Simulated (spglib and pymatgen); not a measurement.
## Ca2SnS4 in Pnma

Space group Pnma (No. 62); a = 13.975 Å, b = 8.220 Å, c = 6.563 Å, α = 90.00°, β = 90.00°, γ = 90.00°

```tsv
atom	site	symmetry	x	y	z
Ca	4a	-1	0.0000	0.0000	0.0000
Ca	4c	.m.	0.2282	0.2500	0.5102
Sn	4c	.m.	0.4071	0.2500	0.0855
S	4c	.m.	0.0643	0.2500	0.2621
S	4c	.m.	0.0931	0.7500	0.2244
S	8d	1	0.3310	0.0229	0.2514
```

All Sn atoms are moved by 0.15 Å along [100], the rest is kept.

What space group results, and how do the sites split?

Orthorhombic, point group mm2 (order 4, from 8), Pearson symbol oP28. Sites in one of the equivalent settings:

Space group Pmc2₁ (No. 26); a = 8.220 Å, b = 6.563 Å, c = 13.975 Å, α = β = γ = 90.00°

```
atom  site  symmetry       x       y       z
----  ----  --------  ------  ------  ------
Ca      4c         1  0.2500  0.2500  0.5000
Ca      2a       m..  0.0000  0.7398  0.2718
Ca      2b       m..  0.5000  0.2398  0.2282
Sn      2a       m..  0.0000  0.1645  0.1036
Sn      2b       m..  0.5000  0.6645  0.4179
S       2a       m..  0.0000  0.0121  0.9357
S       2b       m..  0.5000  0.4879  0.0643
S       2a       m..  0.0000  0.5256  0.0931
S       2b       m..  0.5000  0.0256  0.4069
S       4c         1  0.2271  0.0014  0.6690
S       4c         1  0.2729  0.4986  0.3310
```

Coordinates from mp-866503 of the Materials Project (computed, not measured). Worked out with spglib and pymatgen to 0.01 Å.
